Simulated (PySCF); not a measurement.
C₃H₆F₂, SMILES CCC(F)F. Atoms are numbered in the order given.

```xyz
11

C     -1.7075    -0.4822     0.0000
C     -0.8131     0.7560     0.0000
C      0.6621     0.4193     0.0000
F      0.9811    -0.3246    -1.0983
F      0.9811    -0.3246     1.0983
H     -1.5159    -1.1005     0.8895
H     -2.7700    -0.1976     0.0000
H     -1.5159    -1.1005    -0.8895
H     -1.0086     1.3841    -0.8851
H     -1.0086     1.3841     0.8851
H      1.3104     1.3142     0.0000
```

The structure is a stationary point at B3LYP-D3(BJ)/def2-SVP. The values are those of a single conformer.

Computed with TDA-PBE/def2-SVPD (PySCF).

Vertical excitations. Isolated molecule, no solvent. State labels are in the subgroup Cs.

Task: List the lowest excited states. (Estimate from the structure and the level; the computed values follow.)

Result: 
| state | symmetry | energy (eV) | λ (nm) | f | main pairs |
|---|---|---|---|---|---|
| S1 | A' | 7.88 | 157 | 0.016 | HOMO→LUMO 99 % |
| S2 | A' | 8.55 | 145 | 0.033 | HOMO→LUMO+1 99 % |
| S3 | A" | 8.57 | 145 | 0.000 | HOMO−1→LUMO 100 % |
| S4 | A' | 8.93 | 139 | 0.001 | HOMO−2→LUMO 99 % |
| S5 | A' | 9.04 | 137 | 0.012 | HOMO→LUMO+2 99 % |
| S6 | A" | 9.17 | 135 | 0.002 | HOMO→LUMO+3 89 % |
| S7 | A" | 9.25 | 134 | 0.038 | HOMO−1→LUMO+1 93 % |
| S8 | A" | 9.36 | 133 | 0.003 | HOMO−3→LUMO 99 % |
| S9 | A" | 9.47 | 131 | 0.005 | HOMO→LUMO+4 95 % |
| S10 | A' | 9.57 | 130 | 0.021 | HOMO−2→LUMO+1 98 % |
| T1 | A' | 7.68 | 161 | 0 | HOMO→LUMO 99 % |
| T2 | A' | 8.35 | 149 | 0 | HOMO→LUMO+1 97 % |
| T3 | A" | 8.39 | 148 | 0 | HOMO−1→LUMO 99 % |
| T4 | A' | 8.70 | 142 | 0 | HOMO−2→LUMO 94 % |
Triplets are in the Tamm–Dancoff approximation.
